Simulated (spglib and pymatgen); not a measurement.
Tl2SnF6: a form to analyse

The cell below is in an arbitrary setting: basis, origin, orientation and order of atoms are not standard.

```
Tl2SnF6
1.0
   -6.00642     0.00000    -4.80758
    0.00000     0.00000     4.80758
   -9.00963     5.20171     0.00000
F Sn Tl
6 1 2
Direct
  0.48026   0.18312   0.10257
  0.95696   0.11746   0.78477
  0.48026   0.64076   0.78477
  0.00356   0.70642   0.10257
  0.00356   0.16406   0.26147
  0.95696   0.65982   0.62587
  0.48026   0.41194   0.94367
  0.48026   0.09810   0.61034
  0.48026   0.72578   0.27701
```

### Question
Determine the space group and list the independent atoms.

### Answer
Trigonal, point group -3m, Pearson symbol hP9; the primitive cell holds 9 atoms. Sites, in one of the equivalent choices of origin:

Space group P-3m1 (No. 164); a = b = 6.0064 Å, c = 4.8076 Å, α = β = 90.00°, γ = 120.00°

| atom | site | symmetry | x | y | z |
|---|---|---|---|---|---|
| Tl | 2d | 3m. | 0.6667 | 0.3333 | 0.3138 |
| Sn | 1a | -3m. | 0.0000 | 0.0000 | 0.0000 |
| F | 6i | .m. | 0.1589 | 0.3178 | 0.2288 |

The structure is the DFT-relaxed one (GGA, GGA+U or r2SCAN) of Materials Project entry mp-10401. By spglib and pymatgen, symprec 0.01 Å.
